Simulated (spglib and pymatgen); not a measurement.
**GdScSi structure problem**

A powder of GdScSi is tetragonal.

Simulated powder pattern, Cu Kα1, λ = 1.54056 Å (kinematic, ideal powder, no thermal factors, no anomalous dispersion; the 18 strongest lines at most, above 1 %, up to 2θ = 90°):

```tsv
2θ (°)	I/Imax (%)
11.35	24
21.76	21
27.17	100
29.86	45
32.04	77
34.50	27
35.76	57
37.90	29
42.74	45
51.38	36
56.04	26
56.32	18
56.91	30
57.47	15
62.04	15
71.54	14
74.20	14
85.59	14
```

Q: Index the lines and give the lattice centring and cell parameters.

A: Centring I, a = 4.228 Å, b = 4.228 Å, c = 15.584 Å, α = 90.00°, β = 90.00°, γ = 90.00°. Lines: 11.35° (002), 21.76° (101), 27.17° (103), 29.86° (110), 32.04° (112), 34.50° (006), 35.76° (105), 37.90° (114), 42.74° (200), 51.38° (213), 56.04° (206), 56.32° (118), 56.91° (215), 57.47° (109), 62.04° (220), 71.54° (312), 74.20° (219), 85.59° (2 1 11). The structure behind the pattern has space group I4/mmm (No. 139); the lines alone need not fix it.

The structure is the DFT-relaxed one (GGA, GGA+U or r2SCAN) of Materials Project entry mp-22480. (spglib and pymatgen; tolerance 0.01 Å.)
